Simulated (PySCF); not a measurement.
Isomers of C2H5NO. Isolated molecules, 0 K electronic values unless said otherwise. One relaxed conformer stands for each flexible species; it need not be the lowest. Strings in code marks are SMILES.

All values below come from PySCF with PBE-D3(BJ)/def2-TZVP // B3LYP-D3(BJ)/def2-TZVP. All candidates: neutral, multiplicity 1. Excitations are Tamm–Dancoff values on a coarser integration grid. The basis has no diffuse functions, so Rydberg states are missing or too high.

```
Property                Value
-------------------  --------
S1 excitation (TDA)   6.34 eV
HOMO                 -6.45 eV
HOMO–LUMO gap         5.90 eV
```

Q: Name which member has these values.
A) `CNC=O` (C–N–C–O torsion 0°)
B) `[H]/N=C\CO` (N–C–C–O torsion -4°, C–C–O–H torsion -74°)
C) `C=C(N)O`
D) `[H]/N=C\OC` (C–O–C–N torsion 0°)

A: D, `[H]/N=C\OC` (C–O–C–N torsion 0°). The others give `[H]/N=C\CO` (N–C–C–O torsion -4°, C–C–O–H torsion -74°): 5.23 eV, -6.08 eV, 4.81 eV; `CNC=O` (C–N–C–O torsion 0°): 5.63 eV, -5.83 eV, 5.42 eV; `C=C(N)O`: 5.02 eV, -4.98 eV, 4.96 eV
